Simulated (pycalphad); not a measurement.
Phase fractions of Al-2.47Li-0.3526Cu (wt.%)

All values are pycalphad results on the COST 507 light-alloy database (1999) (1 atm), not direct measurements. These are 1990s assessments: newer ones move some temperatures and phases. Phase fractions are per mole of atoms. Kinetics are ignored, which matters at the lower temperatures.

```tsv
T (K)	LIQUID	FCC_A1	ALCULI_T2	ALLI
940	1.000	-	-	-
900	(withheld)	(withheld)	-	-
740	-	1.000	-	-
700	-	0.990	0.007	0.003
660	-	0.954	0.009	0.037
620	-	0.923	0.011	0.066
580	-	0.897	0.012	0.091
540	-	(withheld)	0.012	(withheld)
500	-	0.856	0.013	0.132
460	-	0.841	0.013	0.146
420	-	0.829	0.013	0.158
```

Problem. Fill in the missing entries.

Solution. 
- 900, LIQUID: 0.011
- 900, FCC_A1: 0.989
- 540, FCC_A1: 0.874
- 540, ALLI: 0.113

Database names, with the compositions (at.%) that they take in these runs: ALCULI_T2: Al 57 Li 32 Cu 11; ALLI: Al 53 Li 46. FCC_A1 is fcc.
